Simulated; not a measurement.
Molecule: C₄H₁₀N, charge 0, multiplicity 2. It need not be the lowest isomer of its formula. 
Coordinates optimised at B3LYP-D3(BJ)/def2-TZVP:
```xyz
15

C     -0.4741     1.3989    -0.5280
C     -0.3860    -0.1168    -0.3637
C     -1.6986    -0.7032     0.1524
C      0.7724    -0.4973     0.5582
N      2.0499    -0.1033     0.0353
H      0.4730     1.8054    -0.8833
H     -0.7121     1.8767     0.4275
H     -1.2551     1.6720    -1.2400
H     -0.1676    -0.5559    -1.3430
H     -1.6484    -1.7916     0.2341
H     -2.5265    -0.4556    -0.5142
H     -1.9413    -0.3047     1.1417
H      0.7706    -1.5865     0.7367
H      0.6151    -0.0514     1.5568
H      2.7601    -0.3746     0.7229
```
Charge 0, spin multiplicity 2.

Basis-set convergence of Hartree-Fock and CCSD correlation energies (hartree) with the program. Valence correlation only, unless marked. UHF or UKS for open shells. Spin-orbit coupling is left out. Non-relativistic.

| basis | functions | E(HF) | E(corr, CCSD) |
|---|---|---|---|
| cc-pVDZ | 120 | -211.71822 | -0.78663 |
| cc-pVTZ | 290 | -211.77780 | -0.93939 |
| cc-pVQZ | 575 | -211.79185 | -0.98534 |

Extrapolating the two largest sets (X = 3 and 4) as X^-3: E(corr) = (64·(-0.98534) - 27·(-0.93939))/37 = -1.0189 Eh, an estimate of the basis-set limit. The largest set recovers 96.7 % of it, the smallest 77.2 %.
